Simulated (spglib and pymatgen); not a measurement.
Space group P2₁3 (No. 198); a = b = c = 5.8162 Å, α = β = γ = 90.00°

```tsv
atom	site	symmetry	x	y	z
As	4a	.3.	0.6169	0.6169	0.6169
Ir	4a	.3.	0.9968	0.9968	0.9968
S	4a	.3.	0.3874	0.3874	0.3874
```

Generate every atomic position in the conventional cell.

12 atoms, in fractional coordinates:

```json
[
 {"atom": "As", "x": "0.1169", "y": "0.8831", "z": "0.3831"},
 {"atom": "As", "x": "0.3831", "y": "0.1169", "z": "0.8831"},
 {"atom": "As", "x": "0.6169", "y": "0.6169", "z": "0.6169"},
 {"atom": "As", "x": "0.8831", "y": "0.3831", "z": "0.1169"},
 {"atom": "Ir", "x": "0.0032", "y": "0.4968", "z": "0.5032"},
 {"atom": "Ir", "x": "0.4968", "y": "0.5032", "z": "0.0032"},
 {"atom": "Ir", "x": "0.5032", "y": "0.0032", "z": "0.4968"},
 {"atom": "Ir", "x": "0.9968", "y": "0.9968", "z": "0.9968"},
 {"atom": "S", "x": "0.1126", "y": "0.6126", "z": "0.8874"},
 {"atom": "S", "x": "0.3874", "y": "0.3874", "z": "0.3874"},
 {"atom": "S", "x": "0.6126", "y": "0.8874", "z": "0.1126"},
 {"atom": "S", "x": "0.8874", "y": "0.1126", "z": "0.6126"}
]
```

Coordinates from mp-1228823 of the Materials Project (computed, not measured). By spglib and pymatgen, symprec 0.01 Å.
